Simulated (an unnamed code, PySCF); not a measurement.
Precursor series Zr OH-NH2. All species are isolated molecules in the gas phase. One relaxed conformer stands for each flexible species; it need not be the lowest.

Quantity: redistribution energy (mixed species minus the weighted end members), in eV.

Level 1: frozen-core MP2/def2-TZVPP // PBE-D3(BJ)/def2-SVP (unnamed code)
Level 2: B3LYP/LANL2DZ // PBE-D3(BJ)/def2-SVP (PySCF)
Level 3: M06-2X/6-31G* (LANL2DZ on Zr) // PBE-D3(BJ)/def2-SVP (PySCF)
Level 4: PBE/6-31G* (LANL2DZ on Zr) // PBE-D3(BJ)/def2-SVP (PySCF)

| species | level 2 | level 3 | level 4 |
|---|---|---|---|
| 1 of 4 OH replaced by NH2: [Zr(OH)3(NH2)] | 0.060 | -0.075 | -0.107 |
| 2 of 4 OH replaced by NH2: [Zr(OH)2(NH2)2] | 0.034 | -0.078 | -0.106 |
| 3 of 4 OH replaced by NH2: [Zr(OH)(NH2)3] | -0.046 | -0.054 | -0.064 |

What does level 1 give for each?


- 1 of 4 OH replaced by NH2: [Zr(OH)3(NH2)]: -0.012
- 2 of 4 OH replaced by NH2: [Zr(OH)2(NH2)2]: -0.019
- 3 of 4 OH replaced by NH2: [Zr(OH)(NH2)3]: -0.029
